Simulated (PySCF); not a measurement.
Gas-phase reaction: 4 AlH3 + 3 C4H8 (isobutene) ⇌ 4 Al(CH3)3

Computed with PySCF and rigid-rotor harmonic-oscillator thermochemistry at 1 bar. † marks an energy on the PBE0/def2-TZVP geometry and frequencies; other levels use their own. CCSD(T) freezes the core. All species are closed-shell singlets. AlH3: computed as isolated molecules; such fragments, hydroxides, amides, oligomers or adducts are transient or little studied in the gas. CCSD(T) isn't extrapolated to the basis-set limit.

| level | ΔH°(298 K), kJ |
|---|---|
| CCSD(T)/def2-SVP† | ___ |
| PBE/def2-TZVP† | -719 |
| PBE0/def2-QZVP† | -747 |
| PBE0/def2-SVP† | ___ |
| PBE0/def2-TZVP | -733 |
| r2SCAN/def2-TZVP† | ___ |
| ωB97X-V/def2-TZVP† | -700 |

Some entries are withheld; supply them.


- CCSD(T)/def2-SVP†, ΔH°(298 K), kJ: -569
- PBE0/def2-SVP†, ΔH°(298 K), kJ: -701
- r2SCAN/def2-TZVP†, ΔH°(298 K), kJ: -754
